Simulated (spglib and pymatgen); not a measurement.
**Sm2Tc2O7: one structure**

```
Sm2Tc2O7
1.0
    0.00000     5.18300     5.18300
    5.18300     0.00000     5.18300
    5.18300     5.18300     0.00000
Sm Tc O
4 4 14
Direct
  0.62500   0.12500   0.62500
  0.62500   0.62500   0.62500
  0.12500   0.62500   0.62500
  0.62500   0.62500   0.12500
  0.12500   0.62500   0.12500
  0.12500   0.12500   0.12500
  0.62500   0.12500   0.12500
  0.12500   0.12500   0.62500
  0.20841   0.20841   0.79159
  0.45841   0.45841   0.04159
  0.79159   0.79159   0.20841
  0.04159   0.04159   0.45841
  0.79159   0.20841   0.20841
  0.04159   0.45841   0.45841
  0.20841   0.79159   0.79159
  0.45841   0.04159   0.04159
  0.20841   0.79159   0.20841
  0.45841   0.04159   0.45841
  0.79159   0.20841   0.79159
  0.04159   0.45841   0.04159
  0.75000   0.75000   0.75000
  0.50000   0.50000   0.50000
```

Problem. Find the space group, the conventional cell and the occupied Wyckoff positions.

Solution. Cubic, point group m-3m, Pearson symbol cF88; the primitive cell holds 22 atoms. Sites, in one of the equivalent choices of origin:

Space group Fd-3m, origin choice 1 (No. 227); a = b = c = 10.3660 Å, α = β = γ = 90.00°

```json
[
 {"atom": "Sm", "site": "16c", "symmetry": ".-3m", "x": "0.1250", "y": "0.1250", "z": "0.1250"},
 {"atom": "Tc", "site": "16d", "symmetry": ".-3m", "x": "0.6250", "y": "0.6250", "z": "0.6250"},
 {"atom": "O", "site": "48f", "symmetry": "2.mm", "x": "0.0000", "y": "0.0000", "z": "0.2916"},
 {"atom": "O", "site": "8a", "symmetry": "-43m", "x": "0.0000", "y": "0.0000", "z": "0.0000"}
]
```

The structure is the DFT-relaxed one (GGA, GGA+U or r2SCAN) of Materials Project entry mp-558131. Worked out with spglib and pymatgen to 0.01 Å.
